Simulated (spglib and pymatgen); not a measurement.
Film: Ba3Ta2CdO9, P-3m1 (No. 164), a = b = 5.9521 Å, c = 7.3648 Å, α = β = 90.00°, γ = 120.00°.

Substrate: Ge, Fd-3m, origin choice 1 (No. 227), a = b = c = 5.6749 Å, α = β = γ = 90.00°; face (001).

Question: How well do low-index faces of Ba3Ta2CdO9 match Ge (001)? Give a small common cell within about 3 % in length and 1 % in angle.

Answer: One answer among several that fit: lattice matching after Zur and McGill, cells up to 250 Å², about 3 % in length and 1 % in angle, strain as put on the film; geometry alone, chemistry at the interface ignored.

| film face | film meshes | substrate meshes | area (Å²) | side 1 (Å) | side 2 (Å) | angle (°) | strain 1 (%) | strain 2 (%) |
|---|---|---|---|---|---|---|---|---|
| (001) | 8 | 15 | 241.5 | 12.04 | 20.06 | 90.0 | +1.1 | -2.7 |
| (100) | none | – | – | – | – | – | – | – |
| (110) | none | – | – | – | – | – | – | – |
| (012) | none | – | – | – | – | – | – | – |

Ge: Coordinates from mp-32 of the Materials Project (computed, not measured).

Coordinates from mp-554669 of the Materials Project (computed, not measured). (spglib and pymatgen; tolerance 0.01 Å.)
